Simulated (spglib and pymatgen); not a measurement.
Film: Ti3Rh5, Pbam (No. 55), a = 5.3783 Å, b = 10.4289 Å, c = 4.1105 Å, α = β = γ = 90.00°.

Substrate: TiO2, P4₂/mnm (No. 136), a = b = 4.5998 Å, c = 2.9592 Å, α = β = γ = 90.00°; face (001).

Question: How well do low-index faces of Ti3Rh5 match TiO2 (001)? Give a small common cell within about 3 % in length and 1 % in angle.

Answer: This is not unique; one that fits is lattice matching after Zur and McGill, cells up to 250 Å², about 3 % in length and 1 % in angle, strain as put on the film; geometry alone, chemistry at the interface ignored.

```tsv
film face	film meshes	substrate meshes	area (Å²)	side 1 (Å)	side 2 (Å)	angle (°)	strain 1 (%)	strain 2 (%)
(100)	5	10	211.6	10.29	20.57	90.0	-1.4	+0.1
(010)	none	–	–	–	–	–	–	–
(001)	none	–	–	–	–	–	–	–
(110)	none	–	–	–	–	–	–	–
```

TiO2: The structure is the DFT-relaxed one (GGA, GGA+U or r2SCAN) of Materials Project entry mp-2657.

The structure is the DFT-relaxed one (GGA, GGA+U or r2SCAN) of Materials Project entry mp-17413. Worked out with spglib and pymatgen to 0.01 Å.
